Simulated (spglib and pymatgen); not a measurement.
```
CELL_PARAMETERS angstrom
      4.83304    -6.73716     0.00000
      4.83304     6.73716     0.00000
      0.00000     0.00000     3.95929
ATOMIC_POSITIONS crystal
  La 0.78734 0.78734 0.50000
  La 0.21266 0.21266 0.50000
  La 0.63782 0.36218 0.00000
  La 0.36218 0.63782 0.00000
  C  0.00000 0.50000 0.50000
  C  0.50000 0.00000 0.50000
  N  0.34431 0.34431 0.00000
  N  0.65569 0.65569 0.00000
  N  0.15062 0.50528 0.50000
  N  0.84938 0.49472 0.50000
  N  0.50528 0.15062 0.50000
  N  0.49472 0.84938 0.50000
  Cl 0.12187 0.87813 0.00000
  Cl 0.87813 0.12187 0.00000
```

### Question
Compute the reciprocal basis b1, b2, b3 (a_i·b_j = 2π δ_ij).

### Answer
rows in 1/Å:
```
 0.6500  -0.4663   0.0000
 0.6500   0.4663   0.0000
 0.0000   0.0000   1.5869
```

Zone volume 0.9620 Å⁻³.

### Question
Reduce the Γ-centred 4×4×8 Monkhorst–Pack mesh by symmetry and time reversal: how many points are left?

### Answer
35 of 128.

Coordinates from mp-567756 of the Materials Project (computed, not measured). Analysis: spglib and pymatgen, 0.01 Å.
